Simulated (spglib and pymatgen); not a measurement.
Consider the following.

```
CELL_PARAMETERS angstrom
     -2.03010     2.03010     4.89668
      2.03010    -2.03010     4.89668
      2.03010     2.03010    -4.89668
ATOMIC_POSITIONS crystal
  Ce 0.00000 0.00000 0.00000
  P  0.37153 0.37153 0.00000
  P  0.62847 0.62847 0.00000
  Ru 0.75000 0.25000 0.50000
  Ru 0.25000 0.75000 0.50000
```

Problem. Determine the space group and list the independent atoms.

Solution. Tetragonal, point group 4/mmm, Pearson symbol tI10; the primitive cell holds 5 atoms. Sites, in one of the equivalent choices of origin:

Space group I4/mmm (No. 139); a = b = 4.060 Å, c = 9.793 Å, α = β = γ = 90.00°

```tsv
atom	site	symmetry	x	y	z
Ce	2a	4/mmm	0.0000	0.0000	0.0000
P	4e	4mm	0.0000	0.0000	0.3715
Ru	4d	-4m2	0.0000	0.5000	0.2500
```

Structure: Materials Project mp-574244, relaxed with DFT. (spglib and pymatgen; tolerance 0.01 Å.)
